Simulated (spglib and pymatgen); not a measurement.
The cell below is in an arbitrary setting: basis, origin, orientation and order of atoms are not standard.

```xyz
8
Lattice="2.4600 1.4203 -8.9987 2.4600 4.2609 0.0000 0.0000 0.0000 13.4981" Properties=species:S:1:pos:R:3 pbc="T T T"
F      2.7006     2.5460     3.9246
F      1.6531     1.2072     6.2053
F      2.4947     2.5086    -5.0741
F      1.7884     1.0476    -2.7933
F      1.8590     1.2446     1.7059
F      2.5652     2.7056    -0.5749
Li     3.4068     4.0070     5.0650
Pt     3.4068     4.0070    -1.6841
```

### Question
What is the symmetry of this crystal? Give space group, standard cell and sites.

### Answer
Trigonal, point group -3, Pearson symbol hR8; the primitive cell holds 8 atoms. Sites, in one of the equivalent choices of origin:

Space group R-3, hexagonal axes (No. 148); a = 4.920 Å, b = 4.920 Å, c = 13.498 Å, α = 90.00°, β = 90.00°, γ = 120.00°

```csv
atom,site,symmetry,x,y,z
Li,3b,-3.,0.0000,0.0000,0.5000
Pt,3a,-3.,0.0000,0.0000,0.0000
F,18f,1,0.3612,0.0096,0.2512
```

The structure is the DFT-relaxed one (GGA, GGA+U or r2SCAN) of Materials Project entry mp-1095099. By spglib and pymatgen, symprec 0.01 Å.
